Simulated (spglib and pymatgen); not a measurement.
Space group Cmcm (No. 63); a = 10.788 Å, b = 7.369 Å, c = 7.466 Å, α = β = γ = 90.00°

| atom | site | symmetry | x | y | z |
|---|---|---|---|---|---|
| Sm | 4a | 2/m.. | 0.0000 | 0.0000 | 0.0000 |
| Sm | 8g | ..m | 0.2225 | 0.3017 | 0.2500 |
| Ir | 4b | 2/m.. | 0.0000 | 0.5000 | 0.0000 |
| O | 4c | m2m | 0.0000 | 0.4045 | 0.2500 |
| O | 8g | ..m | 0.1319 | 0.0239 | 0.2500 |
| O | 16h | 1 | 0.3723 | 0.1869 | 0.0396 |

How many optical modes are there at Γ, of which symmetry, and which show in IR and Raman spectra?

Point group mmm, 22 atoms in the primitive cell, 66 modes. Γ = 8Ag + 8B1g + 5B2g + 6B3g + 7Au + 10B1u + 12B2u + 10B3u. Acoustic: B1u + B2u + B3u. IR active: 9B1u + 11B2u + 9B3u. Raman active: 8Ag + 8B1g + 5B2g + 6B3g. Silent: 7Au. (Labels as in phonopy's character tables, standard setting.)

The structure is the DFT-relaxed one (GGA, GGA+U or r2SCAN) of Materials Project entry mp-15326. Worked out with spglib and pymatgen to 0.01 Å.
